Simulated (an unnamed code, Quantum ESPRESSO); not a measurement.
**Code comparison for Sc3InC (P1, 5 atoms in the cell)**

Self-consistent single point.

```
Sc3InC
1.0
    4.55062     0.00000     0.00000
    0.00000     4.55062     0.00000
    0.00000     0.00000     4.55062
Sc In C
3 1 1
Cartesian
  2.27521  -0.00122   2.28690
 -0.01835   2.26020   2.26148
  2.27102   2.26148  -0.01113
  0.00889   0.01306   0.01187
  2.28917   2.29241   2.27681
```

All programs got the same cell, k-point mesh and kind of occupations (in the unnamed code's words: kpoints.mp_grid.grid = 4 4 4; scf.occupations.method = gaussian; scf.occupations.width = 0.0037 Ry); potentials, basis and cutoffs are each program's usual ones.

```json
[
 {"code": "unnamed code", "model": "LDA (PW92), PAW files made with PBE", "pressure (GPa)": "-6.32", "largest force (eV/Å)": "0.248", "cutoff": "30.9 Ry"},
 {"code": "Quantum ESPRESSO", "model": "LDA (PZ), PSlibrary PAW (LDA, semicore) pseudopotentials", "pressure (GPa)": "-7.28", "largest force (eV/Å)": "0.252", "cutoff": "55 Ry"}
]
```

Size of the force on each atom (eV/Å): Sizes of forces hide their directions.

```json
[
 {"code": "unnamed code", "Sc1": "0.075", "Sc2": "0.248", "Sc3": "0.158", "In4": "0.093", "C5": "0.239"},
 {"code": "Quantum ESPRESSO", "Sc1": "0.076", "Sc2": "0.252", "Sc3": "0.159", "In4": "0.093", "C5": "0.244"}
]
```

The spread over the programs that give each value: pressure within 0.96 GPa; largest force within 0.004 eV/Å.

The starting cell comes from a database of computed structures (which also holds hypothetical and non-ambient phases and stackings), without a prior relaxation at this level. Its atoms were displaced at random from the sites of space group no. 221. On the unnamed code's run: With a pressure of about -6 GPa the cell is away from its equilibrium volume at this level. Without a gap this mesh is coarse (it stands for a supercell whose shortest vector is 18 Å).

Why do the programs differ, and what cannot be compared?

Differences of this kind can come from the potentials, where these differ, and from what each basis and cutoff leave unconverged. The zero of total energies and Fermi levels follows the potentials and each program's conventions, so they are not compared here. The unnamed code's pressure is given at a fixed set of plane waves, as the other plane-wave codes print theirs; with its correction for the finite basis it is -6.27 GPa. The unnamed code's smearing width was typed in Ry to four decimals, so it matches the others to a few per cent. The same LDA comes in different parametrisations, which differ slightly.

The shared mesh is coarse (it stands for a supercell whose shortest vector is 18 Å), so the values are not converged in it.

The unnamed code is a quantum-chemistry and plane-wave program.

Keys are those of the unnamed code.
